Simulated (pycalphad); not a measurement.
Source of the numbers: pycalphad with the COST 507 light-alloy database (1999); pressure 1 atm. These are 1990s assessments: newer ones move some temperatures and phases. Kinetics are ignored, which matters at the lower temperatures.

Molar enthalpy of Ce-2.362Al (wt.%) in equilibrium (SER reference):

```csv
T (K),H (kJ/mol),phases
1200,25.68,liquid
1160,24.17,liquid
1120,22.66,liquid
1080,21.14,liquid
1040,19.62,liquid
1000,18.10,liquid
960,16.58,liquid
940,15.82,liquid
920,15.05,liquid
880,12.33,liquid + fcc
840,5.72,fcc + AL_CEND3H
820,5.03,fcc + AL_CEND3H
800,4.35,fcc + AL_CEND3H
760,3.00,fcc + AL_CEND3H
720,1.68,fcc + AL_CEND3H
680,0.38,fcc + AL_CEND3H
640,-0.89,fcc + AL_CEND3H
600,-2.13,fcc + AL_CEND3H
560,-3.36,fcc + AL_CEND3H
520,-5.00,fcc + AL_CEND3L
480,-6.18,fcc + AL_CEND3L
440,-7.33,fcc + AL_CEND3L
400,-8.46,fcc + AL_CEND3L
```

Cooling from 920 K to 840 K, across the freezing range, releases 9.3 kJ/mol, or 73.2 J/g. The slope is 38 J/(mol K) in the liquid and 34 J/(mol K) just below the solidus, where it includes any heat of precipitation. Liquidus 916 K, solidus 857 K. Changes were sought between steps of 20 K, so a narrower field can be missed.

Database names, with the compositions (at.%) that they take in these runs: AL_CEND3H: Ce 75 Al 25; AL_CEND3L: Ce 75 Al 25.
